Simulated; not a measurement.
# Transmission past a defect: armchair graphene nanoribbon (N = 6, H edges), O in place of one C, part 3 of 4

Aim: how much does this defect scatter, and at which energies?

DFT PBE, plane waves, PAW; relaxation of a wire's period (the session's first sound run).

So far. Step 2 (Relaxation of atoms and period): The cell's length comes to 4.312 Å with spin left out. Step 3 (The perfect wire): At the computed energy nearest the Fermi level there are 0 channels a spin, and the thermal average gives 9.4e-10 G₀; the gap is 1.11 eV.

### Step 4. Relaxation of the scattering region

This step: DFT PBE, plane waves, PAW; relaxation of a junction in a wire, ends held.

System of this step: armchair graphene nanoribbon (N = 6, H edges), O in place of one C. The cell holds 112 atoms: 83 C, 28 H and 1 O. Its edges and angles: a = 15.002 Å, b = 7.000 Å, c = 30.183 Å, α = 90.0°, β = 90.0°, γ = 90.0°. Regions: held atoms, 64 atoms (48 C and 16 H); free atoms, 48 atoms (35 C, 12 H and 1 O). Vacuum lies along a and b. The structure's axis is c.

48 atoms at the defect are free to relax, while 64 stay where the perfect wire has them, so that the ends still repeat as a lead. The cutoff is set under the files' recommended one to save time.

Input file input.yaml:

```yaml
crystal:
  lattice:
    - [15.002, 0.0, 0.0]
    - [0.0, 7.0, 0.0]
    - [0.0, 0.0, 30.1827202293]
  atoms:
    - { symbol: C, position: [0.296865116, 0.5, 0.001011032] }
    - { symbol: C, position: [0.458616958, 0.5, 6.2146e-05] }
    - { symbol: C, position: [0.623195498, 0.5, 0.999758743] }
    - { symbol: C, position: [0.296865116, 0.5, 0.046608016] }
    - { symbol: C, position: [0.458616958, 0.5, 0.047556902] }
    - { symbol: C, position: [0.623195498, 0.5, 0.047860304] }
    - { symbol: H, position: [0.767085672, 0.5, 0.055454004] }
    - { symbol: H, position: [0.232914328, 0.5, 0.063593615] }
    - { symbol: C, position: [0.376804502, 0.5, 0.071187315] }
    - { symbol: C, position: [0.541383042, 0.5, 0.071490717] }
    - { symbol: C, position: [0.703134884, 0.5, 0.072439603] }
    - { symbol: C, position: [0.376804502, 0.5, 0.119288876] }
    - { symbol: C, position: [0.541383042, 0.5, 0.118985473] }
    - { symbol: C, position: [0.703134884, 0.5, 0.118036587] }
    - { symbol: H, position: [0.232914328, 0.5, 0.126882576] }
    - { symbol: H, position: [0.767085672, 0.5, 0.135022186] }
    - { symbol: C, position: [0.296865116, 0.5, 0.143868175] }
    - { symbol: C, position: [0.458616958, 0.5, 0.142919288] }
    - { symbol: C, position: [0.623195498, 0.5, 0.142615886] }
    - { symbol: C, position: [0.296865116, 0.5, 0.189465158] }
    - { symbol: C, position: [0.458616958, 0.5, 0.190414045] }
    - { symbol: C, position: [0.623195498, 0.5, 0.190717447] }
    - { symbol: H, position: [0.767085672, 0.5, 0.198311147] }
    - { symbol: H, position: [0.232914328, 0.5, 0.206450758] }
    - { symbol: C, position: [0.376804502, 0.5, 0.214044458] }
    - { symbol: C, position: [0.541383042, 0.5, 0.21434786] }
    - { symbol: C, position: [0.703134884, 0.5, 0.215296746] }
    - { symbol: C, position: [0.376804502, 0.5, 0.262146019] }
    - { symbol: C, position: [0.541383042, 0.5, 0.261842616] }
    - { symbol: C, position: [0.703134884, 0.5, 0.26089373] }
[... 76 atom lines left out ...]
    - { symbol: C, position: [0.703134884, 0.5, 0.929582461] }
    - { symbol: C, position: [0.376804502, 0.5, 0.976431733] }
    - { symbol: C, position: [0.541383042, 0.5, 0.976128331] }
    - { symbol: C, position: [0.703134884, 0.5, 0.975179444] }
    - { symbol: H, position: [0.232914328, 0.5, 0.984025433] }
    - { symbol: H, position: [0.767085672, 0.5, 0.992165043] }
magnetization:
  spin_polarized: true
kpoints:
  mp_grid: { grid: [1, 1, 1] }
scf:
  occupations: { method: fermi_dirac, width: 0.1 }
hamiltonian:
  xc: pbe
relax:
  constraints:
    - { sites: [0, 1, 2, 3, 4, 5, 6, 7, 8, 9, 10, 11, 12, 13, 14, 15, 16, 17, 18, 19, 20, 21, 22, 23, 24, 25, 26, 27, 28, 29, 30, 31, 80, 81, 82, 83, 84, 85, 86, 87, 88, 89, 90, 91, 92, 93, 94, 95, 96, 97, 98, 99, 100, 101, 102, 103, 104, 105, 106, 107, 108, 109, 110, 111] }
  f_tol: 0.06
  max_steps: 35
basis:
  ecutwfc: "350 eV"
```

Run with:

```console
$ dft run input.yaml --threads 4 --pin off --max-ram 16384MiB --backend cpu --events-out ev --progress --plain --runs-dir out
```

Numbers of over 12 decimals in the logs are rounded to 6 here.

What it wrote:

```text
[...]
Crystal: 112 atoms, lattice volume = 3169.608 Å³
Basis set: ecut = 350 eV, 47165 PW (Γ), exchange–correlation on 192×90×384 points (8 copies of the dense FFT grid, shifted against one another)
Bands: 296, of which v1, the nominal top of the filled ones, is band 183 counted from 1 (182 counted from 0)
Symmetry: 2 space group operations
[...]
k-points: 1
[...]
Starting moments: Σ|m| = 0.3 μB on 1 of 112 sites
[...]
SCF iter   1: F=—  HF=-21895.480435 eV  |F-HF|=—  |Δ(HF+E_count)|=         —  Δρ=3.56e-2 (↑3.56e-2 ↓3.55e-2)  dr2=1.77e2  dr2_m=5.41e-2  M=0.015 μB ∫|m|=0.106 μB  β_m=0.30  ethr=3.10e-3  ⟨swp⟩=7.0  Hψ=2920  notcnv=0  defer=66
[...]
spin=Collinear: Resta preconditioning applied to the charge; magnetization (m = ρ↑ − ρ↓) channel mixes plain (no charge-response kernel on spin).
SCF iter   2: F=—  HF=-21852.951112 eV  |F-HF|=—  |Δ(HF+E_count)|=    4.25e1  Δρ=2.29e-2 (↑2.26e-2 ↓2.29e-2)  dr2=6.62e1  dr2_m=3.49e-2  M=0.003 μB ∫|m|=0.055 μB  β_m=0.30  ethr=3.10e-3  ⟨swp⟩=3.0  Hψ=1122  notcnv=0  defer=181
[...]
SCF iter   8: F=—  HF=-21830.023322 eV  |F-HF|=—  |Δ(HF+E_count)|=   2.87e-3  Δρ=3.21e-4 (↑3.21e-4 ↓3.09e-4)  dr2=5.69e-3  dr2_m=1.13e-3  M=0.002 μB ∫|m|=0.018 μB  β_m=0.30  ethr=6.27e-6  ⟨swp⟩=2.0  Hψ=657  notcnv=0  defer=164
[...]
spin-set hold released at iteration 8 (site moments contracting): the magnetisation degrees of freedom join the quasi-Newton model from the next iteration; the mixer history was flushed
SCF iter   9: F=—  HF=-21830.023932 eV  |F-HF|=—  |Δ(HF+E_count)|=   6.10e-4  Δρ=2.34e-4 (↑2.34e-4 ↓2.20e-4)  dr2=2.39e-3  dr2_m=6.43e-4  M=0.001 μB ∫|m|=0.015 μB  β_m=0.40  ethr=1.55e-6  ⟨swp⟩=1.0  Hψ=592  notcnv=0  defer=164
[...]
SCF iter  15: F=-21830.025100 eV  HF=-21830.025100 eV  |F-HF|=7.84e-8  |Δ(HF+E_count)|=   2.33e-7  Δρ=2.70e-6 (↑2.70e-6 ↓2.61e-6)  dr2=1.49e-7  dr2_m=1.58e-7  M=0.000 μB ∫|m|=0.001 μB  ethr=2.69e-10  ⟨swp⟩=2.0  Hψ=966  notcnv=0
WARN: the starting moments were not kept: the SCF closed with an absolute magnetisation of 1.4e-3 μB, where they sum to 0.3 μB in size (1 site). That is at most 0.1 of that sum. Measured as dr2_m measures the in/out step, that magnetisation stands 7.3e-8 eV from none, at or under the dr2_threshold of 9.0e-5 eV: it is no larger than a step whose dr2_m would equal this threshold. The system may hold no moment; this SCF [...]
SCF 1 converged in 15 iterations: F = -21830.025100 eV  dr2 = 1.49e-7
[...]
relax step   1: F+E_penalty+E_count = -21830.02510040 eV  Δ(F+E_penalty+E_count) = +0.000e0 eV  max|allowed force component| = 3.369e0 eV/Å  Δτ_max = 0.0000 Å  (15 SCF iters, dr2 threshold 9.00e-5 eV, accepted)
[...]
Starting moments: Σ|m| = 0.3 μB on 1 of 112 sites; this step starts from the density that it was given
[...]
SCF iter   7: F=-21830.339567 eV  HF=-21830.339575 eV  |F-HF|=7.59e-6  |Δ(HF+E_count)|=   5.87e-7  Δρ=1.20e-5 (↑1.20e-5 ↓9.81e-6)  dr2=1.53e-5  dr2_m=3.63e-7  M=0.000 μB ∫|m|=0.000 μB  ethr=2.73e-8  ⟨swp⟩=1.5  Hψ=1394  notcnv=0
the starting moments were not kept: the SCF closed with an absolute magnetisation of 4.5e-4 μB, where they sum to 0.3 μB in size (1 site). That is at most 0.1 of that sum. Measured as dr2_m measures the in/out step, that magnetisation stands 1.8e-8 eV from none, at or under the dr2_threshold of 1.0e-4 eV: it is no larger than a step whose dr2_m would equal this threshold.
SCF 2 converged in 7 iterations: F = -21830.339567 eV  dr2 = 1.53e-5
relax step   2: F+E_penalty+E_count = -21830.33956714 eV  Δ(F+E_penalty+E_count) = -3.145e-1 eV  max|allowed force component| = 1.806e0 eV/Å  Δτ_max = 0.1263 Å  (7 SCF iters, dr2 threshold 1.00e-4 eV, accepted)
SCF iter   1: F=—  HF=-21830.465755 eV  |F-HF|=—  |Δ(HF+E_count)|=         —  Δρ=9.50e-4 (↑9.47e-4 ↓9.50e-4)  dr2=5.99e-2  dr2_m=4.10e-5  M=0.000 μB ∫|m|=0.001 μB  β_m=0.30  ethr=1.05e-4  ⟨swp⟩=5.0  Hψ=1528  notcnv=0  defer=164
[...]
SCF iter   6: F=-21830.450714 eV  HF=-21830.450739 eV  |F-HF|=2.55e-5  |Δ(HF+E_count)|=   4.11e-6  Δρ=1.71e-5 (↑1.71e-5 ↓1.67e-5)  dr2=4.45e-5  dr2_m=1.08e-7  M=0.000 μB ∫|m|=0.000 μB  ethr=2.73e-8  ⟨swp⟩=2.0  Hψ=1413  notcnv=0
[...]
SCF 3 converged in 6 iterations: F = -21830.450714 eV  dr2 = 4.45e-5
[...]
relax step   3: F+E_penalty+E_count = -21830.45071354 eV  Δ(F+E_penalty+E_count) = -1.111e-1 eV  max|allowed force component| = 2.164e-1 eV/Å  Δτ_max = 0.0453 Å  (6 SCF iters, dr2 threshold 1.00e-4 eV, accepted)
[...]
relax step   4: F+E_penalty+E_count = -21830.45589583 eV  Δ(F+E_penalty+E_count) = -5.182e-3 eV  max|allowed force component| = 1.159e-1 eV/Å  Δτ_max = 0.0289 Å  (9 SCF iters, accepted)
SCF iter   1: F=—  HF=-21830.456225 eV  |F-HF|=—  |Δ(HF+E_count)|=         —  Δρ=1.05e-4 (↑1.04e-4 ↓1.05e-4)  dr2=7.65e-4  dr2_m=8.61e-7  M=-0.000 μB ∫|m|=0.000 μB  β_m=0.30  ethr=2.16e-6  ⟨swp⟩=2.0  Hψ=1092  notcnv=0  defer=164
[...]
SCF iter   7: F=-21830.456762 eV  HF=-21830.456762 eV  |F-HF|=1.97e-8  |Δ(HF+E_count)|=   1.21e-8  Δρ=4.08e-7 (↑4.08e-7 ↓3.84e-7)  dr2=3.32e-8  dr2_m=1.94e-10  M=0.000 μB ∫|m|=0.000 μB  ethr=2.73e-11  ⟨swp⟩=2.0  Hψ=1434  notcnv=0
[...]
SCF 5 converged in 7 iterations: F = -21830.456762 eV  dr2 = 3.32e-8
relax step   5: F+E_penalty+E_count = -21830.45676231 eV  Δ(F+E_penalty+E_count) = -8.665e-4 eV  max|allowed force component| = 4.821e-2 eV/Å  Δτ_max = 0.0072 Å  (7 SCF iters, accepted)
SCF converged after 7 iterations
Magnetization: 0.0000 μB (183.0000 up, 183.0000 down)
Absolute magnetization: 0.0000 μB (∫|ρ↑−ρ↓|, with the PAW one-centre terms)
[...]
Per-site moments (μB) at R_I (Å): [(4.401964780149392e-9, 0.448708), (-1.083475580357217e-8, 0.585559), (-1.6802708648728076e-9, 0.581694), (5.827232750239e-10, 0.448708), (6.221464722642235e-9, 0.585559), (9.908632135128112e-9, 0.581694), (3.808054757716086e-9, 0.448708), (-1.226501605862187e-9, 0.448708), (-8.813043864966989e-9, 0.581694), (-1.2196847504644228e-8, 0.585559), (-8.207154064016232e-9, 0.448708), (1.01 [...]
Free energy (F): -21830.456762 eV
[...]
Internal energy: -21830.405422 eV  (E = F + TS)
E sigma→0 (E₀):  -21830.431092 eV
Entropy (-TS):   -0.051340 eV (-0.458 meV/atom)
Fermi energy:    -0.750739 eV
[...]
--- Forces (eV/Å), atoms counted from 1 ---
  atom   1  C      0.00361141     0.00000000     0.02941665
  atom   2  C      0.01766914    -0.00000000     0.01855224
  atom   3  C     -0.01289167     0.00000000     0.07900476
  atom   4  C     -0.01923040     0.00000000    -0.05437025
  atom   5  C      0.04312797     0.00000000    -0.03367263
  atom   6  C     -0.00821102    -0.00000000    -0.05169347
  atom   7  H      0.03942431     0.00000000    -0.01504060
  atom   8  H     -0.03244189    -0.00000000     0.01757310
  atom   9  C      0.01075371     0.00000000     0.14880525
  atom  10  C     -0.01310293    -0.00000000    -0.01385903
  atom  11  C     -0.00838539     0.00000000     0.01637777
  atom  12  C      0.01052592    -0.00000000    -0.13465023
  atom  13  C     -0.02466761     0.00000000     0.00331266
  atom  14  C      0.01431247    -0.00000000    -0.03389599
  atom  15  H     -0.03978665     0.00000000    -0.01621378
  atom  16  H      0.03497999    -0.00000000     0.01601459
  atom  17  C      0.00124597     0.00000000     0.06031419
  atom  18  C      0.01609894    -0.00000000     0.04178325
  atom  19  C     -0.01410287     0.00000000     0.08640854
  atom  20  C     -0.04207249    -0.00000000    -0.08893232
  atom  21  C      0.06273155     0.00000000    -0.06019079
  atom  22  C     -0.01132853    -0.00000000    -0.07278074
  atom  23  H      0.03818737    -0.00000000    -0.01600265
  atom  24  H     -0.03773062     0.00000000     0.01645933
  atom  25  C     -0.00872215    -0.00000000     0.30153918
  atom  26  C     -0.04073045    -0.00000000    -0.01806632
  atom  27  C     -0.00515048     0.00000000     0.05437091
  atom  28  C     -0.04170078     0.00000000    -0.08338480
  atom  29  C     -0.03275472     0.00000000     0.11421156
  atom  30  C      0.04906651    -0.00000000    -0.07169419
  atom  31  H      0.03110588    -0.00000000     0.06225840
  atom  32  H      0.03933002     0.00000000    -0.00197131
  atom  33  C     -0.00048529    -0.00000000    -0.00812221
  atom  34  C      0.00079426    -0.00000000    -0.00109977
  atom  35  C     -0.00041777    -0.00000000    -0.00215569
  atom  36  C      0.00453095     0.00000000     0.01194068
  atom  37  C     -0.00885006     0.00000000     0.00658719
  atom  38  C     -0.00113480     0.00000000     0.00263081
  atom  39  H     -0.00001433     0.00000000    -0.00009965
  atom  40  H     -0.00030156     0.00000000     0.00075654
[...]
atom 101  C      0.03842281    -0.00000000    -0.02850808
  atom 102  C     -0.00952414     0.00000000    -0.04377705
  atom 103  H      0.04061639    -0.00000000    -0.01417976
  atom 104  H     -0.03094866    -0.00000000     0.01834310
  atom 105  C      0.01457720     0.00000000     0.12230422
  atom 106  C     -0.00367820     0.00000000    -0.00915418
  atom 107  C     -0.01019731    -0.00000000     0.00859086
  atom 108  C      0.00681600     0.00000000    -0.09222853
  atom 109  C     -0.02985557    -0.00000000    -0.00373930
  atom 110  C      0.00703289     0.00000000    -0.03082959
  atom 111  H     -0.04045083    -0.00000000    -0.01470552
  atom 112  H      0.03212882    -0.00000000     0.01789774
  max |Σ_I F_I| component: 4.37e-5 eV/Å
--- Relaxed structure (5 steps of the walk, 5 accepted, 0 SCFs on fresh bases) ---
  F+E_penalty+E_count = -21830.45676231 eV   max|allowed force component| = 4.821e-2 eV/Å
  atoms:
    - { symbol: C, position: [0.296865, 0.5, 0.001011032] }
    - { symbol: C, position: [0.458617, 0.5, 6.2146e-5] }
    - { symbol: C, position: [0.623195, 0.5, 0.999758743] }
    - { symbol: C, position: [0.296865, 0.5, 0.046608016] }
    - { symbol: C, position: [0.458617, 0.5, 0.047556902] }
    - { symbol: C, position: [0.623195, 0.5, 0.047860] }
    - { symbol: H, position: [0.767085672, 0.5, 0.055454004] }
    - { symbol: H, position: [0.232914, 0.5, 0.063593615] }
    - { symbol: C, position: [0.376805, 0.5, 0.071187315] }
    - { symbol: C, position: [0.541383, 0.5, 0.071491] }
    - { symbol: C, position: [0.703135, 0.5, 0.072440] }
    - { symbol: C, position: [0.376805, 0.5, 0.119288876] }
    - { symbol: C, position: [0.541383, 0.5, 0.118985] }
    - { symbol: C, position: [0.703135, 0.5, 0.118037] }
    - { symbol: H, position: [0.232914, 0.5, 0.126882576] }
    - { symbol: H, position: [0.767085672, 0.5, 0.135022186] }
    - { symbol: C, position: [0.296865, 0.5, 0.143868] }
    - { symbol: C, position: [0.458617, 0.5, 0.142919288] }
    - { symbol: C, position: [0.623195, 0.5, 0.142615886] }
    - { symbol: C, position: [0.296865, 0.5, 0.189465158] }
    - { symbol: C, position: [0.458617, 0.5, 0.190414] }
    - { symbol: C, position: [0.623195, 0.5, 0.190717447] }
    - { symbol: H, position: [0.767085672, 0.5, 0.198311147] }
    - { symbol: H, position: [0.232914, 0.5, 0.206451] }
    - { symbol: C, position: [0.376805, 0.5, 0.214044458] }
    - { symbol: C, position: [0.541383, 0.5, 0.21434786] }
    - { symbol: C, position: [0.703135, 0.5, 0.215296746] }
    - { symbol: C, position: [0.376805, 0.5, 0.262146019] }
    - { symbol: C, position: [0.541383, 0.5, 0.261842616] }
    - { symbol: C, position: [0.703135, 0.5, 0.26089373] }
    - { symbol: H, position: [0.232914, 0.5, 0.269739719] }
    - { symbol: H, position: [0.767085672, 0.5, 0.277879329] }
    - { symbol: C, position: [0.296865, 0.5, 0.286950] }
    - { symbol: C, position: [0.458651, 0.5, 0.285940] }
    - { symbol: C, position: [0.623199, 0.5, 0.285505] }
    - { symbol: C, position: [0.296540, 0.5, 0.332565] }
    - { symbol: C, position: [0.458788, 0.5, 0.333384] }
    - { symbol: C, position: [0.623458, 0.5, 0.333480] }
    - { symbol: H, position: [0.767544, 0.5, 0.340545] }
    - { symbol: H, position: [0.232308, 0.5, 0.349498] }
    - { symbol: C, position: [0.376715, 0.5, 0.357450] }
    - { symbol: C, position: [0.541744, 0.5, 0.357238] }
    - { symbol: C, position: [0.703907, 0.5, 0.357896] }
    - { symbol: C, position: [0.377882, 0.5, 0.404861] }
    - { symbol: C, position: [0.543168, 0.5, 0.404868] }
    - { symbol: C, position: [0.705200, 0.5, 0.403364] }
    - { symbol: H, position: [0.233569, 0.5, 0.416112] }
    - { symbol: H, position: [0.769496, 0.5, 0.420097] }
    - { symbol: C, position: [0.299525, 0.5, 0.431350] }
    - { symbol: C, position: [0.459792, 0.5, 0.428725] }
    - { symbol: C, position: [0.625329, 0.5, 0.428372] }
    - { symbol: C, position: [0.296982, 0.5, 0.475805] }
[...]
- { symbol: H, position: [0.769502, 0.5, 0.484018] }
    - { symbol: H, position: [0.239358, 0.5, 0.496954] }
    - { symbol: O, position: [0.380369, 0.5, 0.501022] }
[...]
- { symbol: H, position: [0.233980, 0.5, 0.554653] }
    - { symbol: H, position: [0.769839, 0.5, 0.563792] }
[...]
- { symbol: H, position: [0.768041, 0.5, 0.627096] }
    - { symbol: H, position: [0.233455, 0.5, 0.633872] }
[...]
- { symbol: H, position: [0.232731, 0.5, 0.698336] }
    - { symbol: H, position: [0.767252, 0.5, 0.706772] }
[...]
- { symbol: H, position: [0.767085672, 0.5, 0.769739719] }
    - { symbol: H, position: [0.232914, 0.5, 0.777879] }
[...]
- { symbol: H, position: [0.232914, 0.5, 0.84116829] }
    - { symbol: H, position: [0.767085672, 0.5, 0.849308] }
    - { symbol: C, position: [0.296865, 0.5, 0.858153889] }
    - { symbol: C, position: [0.458617, 0.5, 0.857205] }
    - { symbol: C, position: [0.623195, 0.5, 0.856901601] }
    - { symbol: C, position: [0.296865, 0.5, 0.903750873] }
    - { symbol: C, position: [0.458617, 0.5, 0.904699759] }
    - { symbol: C, position: [0.623195, 0.5, 0.905003161] }
    - { symbol: H, position: [0.767085672, 0.5, 0.912596861] }
    - { symbol: H, position: [0.232914, 0.5, 0.920736] }
    - { symbol: C, position: [0.376805, 0.5, 0.928330172] }
    - { symbol: C, position: [0.541383, 0.5, 0.928634] }
    - { symbol: C, position: [0.703135, 0.5, 0.929582461] }
    - { symbol: C, position: [0.376805, 0.5, 0.976431733] }
    - { symbol: C, position: [0.541383, 0.5, 0.976128331] }
    - { symbol: C, position: [0.703135, 0.5, 0.975179444] }
    - { symbol: H, position: [0.232914, 0.5, 0.984025433] }
    - { symbol: H, position: [0.767085672, 0.5, 0.992165043] }
```

It took 2.7 min on 4 threads of Arm Neoverse V1, shared host; peak memory 3.9 GiB; 10 min of CPU time.

Relaxation path:

```
step  energy less that of the first step (eV)  largest force component (eV/Å)
   1                                   0.0000                          3.3690
   2                                  -0.3145                          1.8061
   3                                  -0.4256                          0.2164
   4                                  -0.4308                          0.1159
   5                                  -0.4317                          0.0482
```

Forces are held to the 2 operations that the run works with; a distortion that breaks them can't arise in this run.

The atoms that moved most (Å):

| atom | dx | dy | dz | length |
| --- | --- | --- | --- | --- |
| H56 | 0.097 | 0.000 | 0.145 | 0.174 |
| C53 | 0.107 | 0.000 | -0.034 | 0.112 |
| H47 | 0.010 | 0.000 | 0.106 | 0.107 |
| C49 | 0.040 | 0.000 | 0.053 | 0.067 |
| O57 | 0.053 | 0.000 | 0.038 | 0.066 |
| C60 | 0.033 | 0.000 | 0.036 | 0.049 |
| C54 | 0.043 | 0.000 | -0.009 | 0.043 |
| C62 | 0.043 | 0.000 | 0.003 | 0.043 |

This step gave:

```yaml
energy_at_zero_smearing: -21830.4311 eV
```

The largest force component on a free atom ends at 0.048 eV/Å, under the limit of 0.06. O ends nearest to C at 1.45 Å, C at 1.46 Å and C at 1.50 Å.

(Part 3 of 4 ends here.)

[Logs are printed without paths, hosts, clocks, repeated set-up lines and the standing remarks that a program may print on its own settings, such as how far it seeks lower states.]

[Hosts, paths, dates, database ids (printed as entryN), source tags and the programs' standing remarks are cut or masked in the printed files.]
